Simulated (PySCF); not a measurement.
Gas-phase reaction: Sn2O2 + 4 ClO = 2 SnCl2 + 3 O2

Computed with PySCF (xtb for GFN2) and rigid-rotor harmonic-oscillator thermochemistry at 1 bar. † marks an energy on the PBE0/def2-TZVP geometry and frequencies; other levels use their own. Open shells (unrestricted): ClO (multiplicity 2), O2 (multiplicity 3); the rest are closed-shell singlets. GFN2 has no spin-polarisation term. Spin-orbit splitting is ignored; it lowers the true energy and changes the entropy of ClO. Sn: scalar-relativistic def2 core potential, no spin-orbit coupling. Sn2O2: computed as isolated molecules; such fragments, hydroxides, amides, oligomers or adducts are transient or little studied in the gas.

ωB97M-V/def2-TZVP† gives ΔH°(298 K) = -611 kJ.

Question: What do PBE0/def2-SVP†, GFN2-xTB, M06-2X/def2-TZVP† give?

Answer: PBE0/def2-SVP†: -821 kJ; GFN2-xTB: -231 kJ; M06-2X/def2-TZVP†: -632 kJ. For scale, ΔH°(298 K) is -611 kJ at this level, -639 kJ at ωB97X-V/def2-TZVP†, and runs from -821 to -231 kJ over the 13 levels computed.
